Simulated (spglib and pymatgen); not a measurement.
## FeF₃: one structure

```yaml
crystal:
  lattice:
    - [4.58103, -2.65068, 0.00000]
    - [4.58103, 2.65068, 0.00000]
    - [-3.11313, 0.00000, 4.49388]
  atoms:
    - { symbol: Fe, position: [0.00000, 0.50000, 0.50000] }
    - { symbol: Fe, position: [0.50000, 0.00000, 0.00000] }
    - { symbol: F, position: [0.66712, 0.74076, 0.24053] }
    - { symbol: F, position: [0.33288, 0.25924, 0.75947] }
    - { symbol: F, position: [0.25924, 0.33288, 0.25947] }
    - { symbol: F, position: [0.74076, 0.66712, 0.74053] }
    - { symbol: F, position: [0.15429, 0.84571, 0.75000] }
    - { symbol: F, position: [0.84571, 0.15429, 0.25000] }
```

Give it as an XYZ file.


```xyz
8
Lattice="4.5810 -2.6507 0.0000 4.5810 2.6507 0.0000 -3.1131 0.0000 4.4939" Properties=species:S:1:pos:R:3 pbc="T T T"
Fe     0.7339     1.3253     2.2469
Fe     2.2905    -1.3253     0.0000
F      5.7007     0.1952     1.0809
F      0.3482    -0.1952     3.4130
F      1.9048     0.1952     1.1660
F      4.1442    -0.1952     3.3279
F      2.2462     1.8327     3.3704
F      3.8027    -1.8327     1.1235
```

The structure is the DFT-relaxed one (GGA, GGA+U or r2SCAN) of Materials Project entry mp-1181783. Worked out with spglib and pymatgen to 0.01 Å.
